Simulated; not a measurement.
**Zone-centre phonon calculation of Te2Pd (Fm-3m, 3 atoms in the cell) at several settings**

```
Te2Pd
1.0
    0.00000     3.26392     3.26392
    3.26392     0.00000     3.26392
    3.26392     3.26392     0.00000
Pd Te
1 2
Direct
  0.00000   0.00000   0.00000
  0.25000   0.25000   0.25000
  0.75000   0.75000   0.75000
```

Base: the program with PBE. Its settings: kpoints.mp_grid.grid = 5 5 5; hamiltonian.xc = pbe; hamiltonian.pseudopotentials = {kind: paw} (the program's default PAW files); scf.occupations.method = cold; scf.occupations.width = 0.0073 Ry. Starting volume 23.18 Å³ per atom.

Each line gives the change from the base single point and the result:

- scf.convergence.dr2_threshold: default (1e-07 eV) → 0.0001 eV; phonons.method: default → dfpt: zone-centre frequencies (cm⁻¹; negative means imaginary) 0, 0, 0, 91, 91, 91, 109, 109, 109.
- phonons.method: default → dfpt: zone-centre frequencies (cm⁻¹; negative means imaginary) 0, 0, 0, 91, 91, 91, 109, 109, 109.
- kpoints.mp_grid.grid: 5 5 5 → 2 2 2; phonons.method: default → dfpt: zone-centre frequencies (cm⁻¹; negative means imaginary) -263, -263, -263, 0, 0, 0, 127, 127, 127.

The starting cell was generated: these elements placed on a structure prototype, without a prior relaxation; it need not be a known phase or ordering of this composition. Spin polarisation is off. In the base run, with a pressure of about 11 GPa the cell is away from its equilibrium volume at this level.

Frequencies and response belong to this unrelaxed cell, and polar modes hold no LO-TO splitting.

Keys are those of the program.
